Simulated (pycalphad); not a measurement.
**Freezing of Al-Zn alloys with rising Zn**

All values are pycalphad results on the COST 507 light-alloy database (1999) (1 atm), not direct measurements. These are 1990s assessments: newer ones move some temperatures and phases. Amounts are mole fractions of atoms.

Scheil-Gulliver runs (no diffusion in the solid, steps of 2 K) beside full equilibrium.

| alloy | liquidus (°C) | Scheil, half solid (°C) | Scheil, 80 % solid (°C) | Scheil, invariant end (°C) | liquid left at that end | equilibrium solidus (°C) |
|---|---|---|---|---|---|---|
| Al-21.15Zn (at.%) | 588 | 558 | 499 | 381 | 0.07 | 503 |
| Al-42.3Zn (at.%) | 533 | 477 | at the invariant end | 381 | 0.22 | 441 |
| Al-63.45Zn (at.%) | 480 | 399 | at the invariant end | 381 | 0.43 | 394 |
| Al-84.6Zn (at.%) | [?] | [?] | at the invariant end | 381 | [?] | [?] |

**Question.** What belongs in the gaps?

**Answer.** 
- Al-84.6Zn (at.%), liquidus (°C): 401
- Al-84.6Zn (at.%), Scheil, half solid (°C): at the invariant end
- Al-84.6Zn (at.%), liquid left at that end: 0.84
- Al-84.6Zn (at.%), equilibrium solidus (°C): 381
